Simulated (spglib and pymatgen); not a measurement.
This cell was written in a non-standard basis with a shifted origin.

```yaml
crystal:
  lattice:
    - [0.46453, -1.10177, -6.79996]
    - [6.47279, -4.41592, -6.03419]
    - [-2.77307, -7.12750, -5.86316]
  atoms:
    - { symbol: Eu, position: [0.48544, 0.43195, 0.19041] }
    - { symbol: Eu, position: [0.98544, 0.93195, 0.69041] }
    - { symbol: O, position: [0.89145, 0.89294, 0.52278] }
    - { symbol: O, position: [0.97817, 0.59958, 0.22942] }
    - { symbol: O, position: [0.57943, 0.47096, 0.35804] }
    - { symbol: O, position: [0.31343, 0.26432, 0.49104] }
    - { symbol: O, position: [0.65745, 0.39294, 0.88978] }
    - { symbol: O, position: [0.99271, 0.13132, 0.15140] }
    - { symbol: O, position: [0.81343, 0.97096, 0.99104] }
    - { symbol: O, position: [0.49271, 0.76432, 0.65140] }
    - { symbol: O, position: [0.15745, 0.09958, 0.38978] }
    - { symbol: O, position: [0.07943, 0.63132, 0.85804] }
    - { symbol: O, position: [0.47817, 0.23258, 0.72942] }
    - { symbol: O, position: [0.39145, 0.73258, 0.02278] }
    - { symbol: Rh, position: [0.73544, 0.18195, 0.44041] }
    - { symbol: Rh, position: [0.23544, 0.68195, 0.94041] }
    - { symbol: Sr, position: [0.98544, 0.56320, 0.69041] }
    - { symbol: Sr, position: [0.22295, 0.06320, 0.82165] }
    - { symbol: Sr, position: [0.24793, 0.30071, 0.05916] }
    - { symbol: Sr, position: [0.72295, 0.93195, 0.32165] }
    - { symbol: Sr, position: [0.74793, 0.43195, 0.55916] }
    - { symbol: Sr, position: [0.48544, 0.80071, 0.19041] }
```

Problem. What is the symmetry of this crystal? Give space group, standard cell and sites.

Solution. Trigonal, point group -3m, Pearson symbol hR22; the primitive cell holds 22 atoms. Sites, in one of the equivalent choices of origin:

Space group R-3c, hexagonal axes (No. 167); a = b = 9.8898 Å, c = 11.6446 Å, α = β = 90.00°, γ = 120.00°

| atom | site | symmetry | x | y | z |
|---|---|---|---|---|---|
| Sr | 18e | .2 | 0.3688 | 0.3688 | 0.2500 |
| Eu | 6a | 32 | 0.0000 | 0.0000 | 0.2500 |
| Rh | 6b | -3. | 0.0000 | 0.0000 | 0.0000 |
| O | 36f | 1 | 0.1821 | 0.1575 | 0.1069 |

Coordinates from mp-505615 of the Materials Project (computed, not measured). Worked out with spglib and pymatgen to 0.01 Å.
